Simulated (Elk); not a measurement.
Worked example: self-consistent single point of HfO₂ (Fm-3m, 3 atoms in the cell) in Elk.

Computed with PBE, all-electron FP-LAPW, Elk's shipped species files, default APW+lo basis (Elk).

The change in words: lattice scaled by 0.98. Reference geometry:
```yaml
crystal:
  lattice:
    - [0.00000, 2.54178, 2.54178]
    - [2.54178, 0.00000, 2.54178]
    - [2.54178, 2.54178, 0.00000]
  atoms:
    - { symbol: Hf, position: [0.00000, 0.00000, 0.00000] }
    - { symbol: O, position: [0.25000, 0.25000, 0.25000] }
    - { symbol: O, position: [0.75000, 0.75000, 0.75000] }
```

Reference input (self-consistent single point, DFT, PBE, all-electron FP-LAPW, Elk's shipped species files, default APW+lo basis): xctype = 20; swidth = 0.000734986 Ha; ngridk = 9 9 9; rmtscf = 0.85; maxscl = 100. This run's input differs from it in these lines:

```diff
@@ -16,5 +16,5 @@
 avec
-    0.0000000000    4.8032642896    4.8032642896
-    4.8032642896    0.0000000000    4.8032642896
-    4.8032642896    4.8032642896    0.0000000000
+    0.0000000000    4.7071981723    4.7071981723
+    4.7071981723    0.0000000000    4.7071981723
+    4.7071981723    4.7071981723    0.0000000000
```

Output, abridged:

```
│ Self-consistent loop started │
│ Loop number : 1 │
 total energy                :     -15244.5255088
│ Loop number : 2 │
 total energy                :     -15244.9740659
RMS change in Kohn-Sham potential (target) :    1.411566812     (  0.1000000000E-05)
Absolute change in total energy (target)   :   0.4485570260     (  0.1000000000E-03)
│ Loop number : 3 │
 total energy                :     -15244.4920266
RMS change in Kohn-Sham potential (target) :    1.381625824     (  0.1000000000E-05)
Absolute change in total energy (target)   :   0.3699000575     (  0.1000000000E-03)
│ Loop number : 4 │
   [... lines left out ...]
Absolute change in total energy (target)   :   0.1802226398E-03 (  0.1000000000E-03)
│ Loop number : 16 │
 total energy                :     -15248.7194574
RMS change in Kohn-Sham potential (target) :   0.1536968201E-06 (  0.1000000000E-05)
Absolute change in total energy (target)   :   0.1106921463E-03 (  0.1000000000E-03)
│ Loop number : 17 │
 total energy                :     -15248.7194428
RMS change in Kohn-Sham potential (target) :   0.3848998448E-07 (  0.1000000000E-05)
Absolute change in total energy (target)   :   0.4232625179E-04 (  0.1000000000E-03)
Convergence targets achieved

│ Loop number : 18 │

Energies :
 Fermi                       :     0.363370360038
 total energy                :     -15248.7194410

Density of states at Fermi energy :   0.1359423383E-06
 (states/Hartree/unit cell)

Estimated indirect band gap :   0.1484835173
 from k-point     25 to k-point     24
Estimated direct band gap   :   0.1529939597
 at k-point     25

Charges :
 core                        :    50.00000000
 valence                     :    38.00000000
 interstitial                :    4.500491864
 muffin-tins (core leakage)
  species :    1 (Hf)
   atom    1                 :    69.37430155     (  0.8427151776E-05)
  species :    2 (O)
   atom    1                 :    7.062603294     (  0.2509865307E-06)
   atom    2                 :    7.062603294     (  0.2509865307E-06)
 total in muffin-tins        :    83.49950814
 total calculated charge     :    88.00245144
 total charge                :    88.00000000
 error                       :   0.2451439273E-02

│ Self-consistent loop stopped │
```

The run converged in 18 iterations. The count includes the last loop, which Elk runs after its targets are met. Against the reference run the free energy rises by 42.1 meV/atom and the gap on the mesh goes from 3.872 to 4.040 eV.

The starting cell has typed, rounded lattice constants, without a prior relaxation at this level. Its lattice was rescaled by a random factor within 2.5 % of one. For this run, on top of that: lattice scaled by 0.98. Spin-orbit coupling is off. Values depend on the basis (sphere radii, cutoffs, local orbitals), which need not be converged.
